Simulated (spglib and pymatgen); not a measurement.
Space group Pmm2 (No. 25); a = 3.9418 Å, b = 4.6157 Å, c = 10.9044 Å, α = β = γ = 90.00°

```json
[
 {"atom": "Sr", "site": "1b", "symmetry": "mm2", "x": "0.0000", "y": "0.5000", "z": "0.1410"},
 {"atom": "Ca", "site": "1a", "symmetry": "mm2", "x": "0.0000", "y": "0.0000", "z": "0.6394"},
 {"atom": "Ca", "site": "1c", "symmetry": "mm2", "x": "0.5000", "y": "0.0000", "z": "0.3685"},
 {"atom": "Ca", "site": "1d", "symmetry": "mm2", "x": "0.5000", "y": "0.5000", "z": "0.8586"},
 {"atom": "Si", "site": "1b", "symmetry": "mm2", "x": "0.0000", "y": "0.5000", "z": "0.4376"},
 {"atom": "Si", "site": "1a", "symmetry": "mm2", "x": "0.0000", "y": "0.0000", "z": "0.9251"},
 {"atom": "Si", "site": "1c", "symmetry": "mm2", "x": "0.5000", "y": "0.0000", "z": "0.0583"},
 {"atom": "Si", "site": "1d", "symmetry": "mm2", "x": "0.5000", "y": "0.5000", "z": "0.5715"}
]
```

Do the factor-group analysis of the Γ-point phonons.

Point group mm2, 8 atoms in the primitive cell, 24 modes. Γ = 8A1 + 8B1 + 8B2. Acoustic: A1 + B1 + B2. IR active: 7A1 + 7B1 + 7B2. Raman active: 7A1 + 7B1 + 7B2. Silent: none. (Labels as in phonopy's character tables, standard setting.)

Coordinates from mp-1218362 of the Materials Project (computed, not measured). By spglib and pymatgen, symprec 0.01 Å.
